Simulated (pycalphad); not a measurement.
Source of the numbers: pycalphad with the COST 507 light-alloy database (1999); pressure 1 atm. The database dates from 1999; later assessments differ in places, in temperatures and in the compounds included. Phase fractions are per mole of atoms.

Problem. Give the equilibrium state of Mg-0.2Cu-0.75Al (at.%) at 610 K.

Solution. hcp, fraction 0.994, with <0.01 Cu, 0.56 Al at.%; LAVES_C36, fraction 0.006, with 34.1 Cu, 32.5 Al at.%.

Problem. Give the equilibrium state of Mg-0.2Cu-0.75Al (at.%) at 470 K.

Solution. hcp, fraction 0.993, with <0.01 Cu, 0.50 Al at.%; LAVES_C36, fraction 0.006, with 30.6 Cu, 36.0 Al at.%; QPHASE, fraction 0.001, with 18.8 Cu, 43.8 Al at.%.

Database names, with the compositions (at.%) that they take in these runs: LAVES_C36: Al 32-36 Cu 31-35 Mg 33; QPHASE: Al 44 Mg 38 Cu 19.
